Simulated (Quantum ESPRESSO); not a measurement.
**Band energies of SrGaGeH**

```
CELL_PARAMETERS angstrom
      4.20181     0.00000     0.00000
     -2.10090     3.63887     0.00000
      0.00000     0.00000     4.84761
ATOMIC_POSITIONS crystal
  H  0.66667 0.33333 0.91551
  Ga 0.66667 0.33333 0.55582
  Ge 0.00000 0.00000 0.43587
  Sr 0.33333 0.66667 0.99842
```

PBE (stringent potentials; Quantum ESPRESSO, PseudoDojo norm-conserving, 124 Ry, no spin-orbit coupling); path ΓMKΓALHA,LM,KH; energies in eV from the valence-band maximum.

| k (1/Å) | point | band 23 | band 24 | band 25 | band 26 | band 27 | band 28 | band 29 | band 30 |
|---|---|---|---|---|---|---|---|---|---|
| 0.00 | Γ | -10.67 | -4.84 | -1.79 | -0.73 | -0.73 | 0.70 | 3.39 | 3.39 |
| 0.32 |  | -10.26 | -5.20 | -2.37 | -1.49 | -1.09 | 1.46 | 3.01 | 3.34 |
| 0.65 |  | -9.17 | -6.56 | -3.27 | -1.61 | -1.05 | 0.70 | 2.02 | 2.88 |
| 0.86 | M | -8.55 | -7.31 | -3.42 | -1.74 | -0.85 | 0.48 | 1.78 | 2.93 |
| 1.11 |  | -8.37 | -7.28 | -3.54 | -2.71 | -0.86 | 0.99 | 2.29 | 3.08 |
| 1.36 | K | -8.03 | -7.42 | -3.97 | -2.96 | -0.87 | 0.81 | 2.73 | 3.99 |
| 1.47 |  | -8.22 | -7.26 | -3.85 | -2.95 | -0.88 | 0.88 | 2.61 | 4.01 |
| 1.92 |  | -9.92 | -5.56 | -2.68 | -1.84 | -1.34 | 2.25 | 2.34 | 2.83 |
| 2.25 |  | -10.62 | -4.87 | -1.80 | -1.07 | -0.78 | 1.10 | 2.98 | 3.37 |
| 2.36 | Γ | -10.67 | -4.84 | -1.79 | -0.73 | -0.73 | 0.70 | 3.39 | 3.39 |
| 2.68 |  | -10.37 | -5.74 | -1.00 | -0.49 | -0.49 | 0.93 | 2.34 | 2.34 |
| 3.01 | A | -10.01 | -6.52 | -0.16 | -0.16 | 0.00 | 0.51 | 1.74 | 1.74 |
| 3.44 |  | -9.54 | -6.08 | -3.62 | -1.44 | -1.21 | 1.44 | 3.12 | 3.26 |
| 3.76 |  | -8.77 | -6.53 | -4.49 | -2.07 | -1.76 | 1.39 | 3.41 | 4.56 |
| 3.87 | L | -8.66 | -6.67 | -4.49 | -2.12 | -1.79 | 1.39 | 3.37 | 4.52 |
| 4.17 |  | -8.39 | -6.96 | -4.38 | -2.92 | -1.56 | 2.83 | 3.00 | 4.64 |
| 4.37 | H | -8.11 | -7.25 | -4.31 | -3.20 | -1.44 | 2.47 | 4.04 | 4.38 |
| 4.46 |  | -8.22 | -7.14 | -4.32 | -3.15 | -1.47 | 2.56 | 3.82 | 4.47 |
| 4.82 |  | -9.27 | -6.06 | -4.11 | -2.23 | -1.33 | 2.29 | 3.37 | 3.73 |
| 5.09 |  | -9.82 | -6.29 | -2.36 | -1.07 | -0.57 | 1.53 | 2.61 | 2.91 |
| 5.37 | A | -10.01 | -6.52 | -0.16 | -0.16 | 0.00 | 0.51 | 1.74 | 1.74 |
| 5.37 | L | -8.66 | -6.67 | -4.49 | -2.12 | -1.79 | 1.39 | 3.37 | 4.52 |
| 5.69 |  | -8.61 | -7.03 | -3.94 | -1.94 | -1.36 | 0.72 | 2.60 | 3.99 |
| 6.01 | M | -8.55 | -7.31 | -3.42 | -1.74 | -0.85 | 0.48 | 1.78 | 2.93 |
| 6.01 | K | -8.03 | -7.42 | -3.97 | -2.96 | -0.87 | 0.81 | 2.73 | 3.99 |
| 6.29 |  | -8.06 | -7.36 | -3.70 | -3.59 | -1.14 | 2.05 | 3.48 | 3.90 |
| 6.66 | H | -8.11 | -7.25 | -4.31 | -3.20 | -1.44 | 2.47 | 4.04 | 4.38 |

The PBE gap is indirect, 0.48 eV, from A to M; the smallest direct gap is 0.51 eV.

Spin-orbit splittings are left out.

Geometry relaxed with PBEsol.
